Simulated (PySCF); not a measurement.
Gas-phase reaction: 3 SnO + 3 I₂ ⇌ 3 SnI₂ + O₃

Computed with PySCF and rigid-rotor harmonic-oscillator thermochemistry at 1 bar. † marks an energy on the PBE0/def2-TZVP geometry and frequencies. MP2 freezes the core. All species are closed-shell singlets. I, Sn: scalar-relativistic def2 core potential, no spin-orbit coupling. MP2 isn't extrapolated to the basis-set limit. Strong static correlation: O₃.

```
level               ΔH°(298 K), kJ
------------------  --------------
HF/def2-TZVP†                 -194
MP2/def2-SVP†                    …
MP2/def2-TZVPP†                  …
PBE0/def2-QZVP†               -206
r2SCAN/def2-TZVP†             -219
ωB97M-V/def2-TZVP†               …
```

**Question.** What belongs in the gaps?

**Answer.** 
- MP2/def2-SVP†, ΔH°(298 K), kJ: -177
- MP2/def2-TZVPP†, ΔH°(298 K), kJ: -113
- ωB97M-V/def2-TZVP†, ΔH°(298 K), kJ: -170
